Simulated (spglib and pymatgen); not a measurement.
Space group Pbam (No. 55); a = 5.6476 Å, b = 11.2432 Å, c = 4.2058 Å, α = 90.00°, β = 90.00°, γ = 90.00°

```
atom  site  symmetry       x       y       z
----  ----  --------  ------  ------  ------
Pr      4h       ..m  0.1889  0.3632  0.5000
Ni      2a     ..2/m  0.0000  0.0000  0.0000
B       4g       ..m  0.3732  0.0416  0.0000
B       4g       ..m  0.3411  0.1977  0.0000
B       4g       ..m  0.0324  0.1868  0.0000
B       8i         1  0.2000  0.1138  0.2997
```

Problem. How many optical modes are there at Γ, of which symmetry, and which show in IR and Raman spectra?

Solution. Point group mmm, 26 atoms in the primitive cell, 78 modes. Γ = 11Ag + 11B1g + 7B2g + 7B3g + 8Au + 8B1u + 13B2u + 13B3u. Acoustic: B1u + B2u + B3u. IR active: 7B1u + 12B2u + 12B3u. Raman active: 11Ag + 11B1g + 7B2g + 7B3g. Silent: 8Au. (Labels as in phonopy's character tables, standard setting.)

Structure: Materials Project mp-1209651, relaxed with DFT. Worked out with spglib and pymatgen to 0.01 Å.
